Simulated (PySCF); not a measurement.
Gas-phase reaction: 6 SO₂ = S₆ + 6 O₂

Energies from PySCF, thermal terms from the rigid-rotor harmonic-oscillator model, ideal gas at 1 bar. † marks an energy on the PBE0/def2-TZVP geometry and frequencies; other levels use their own. 6-31G* has spherical d functions here. Open shells (unrestricted): O₂ (multiplicity 3); the rest are closed-shell singlets. B3LYP is the form with VWN-RPA correlation.

| level | ΔH°(298 K), kJ |
|---|---|
| B3LYP/6-31G* | ? |
| HF/6-31G* | ? |
| HF/def2-TZVP† | 1134 |
| M06-2X/def2-TZVP† | ? |
| PBE/def2-TZVP† | 1639 |
| PBE0/def2-SVP† | 963 |
| LDA/def2-TZVP† | 1849 |

Complete the blanks.


- B3LYP/6-31G*, ΔH°(298 K), kJ: 1199
- HF/6-31G*, ΔH°(298 K), kJ: 677
- M06-2X/def2-TZVP†, ΔH°(298 K), kJ: 1623
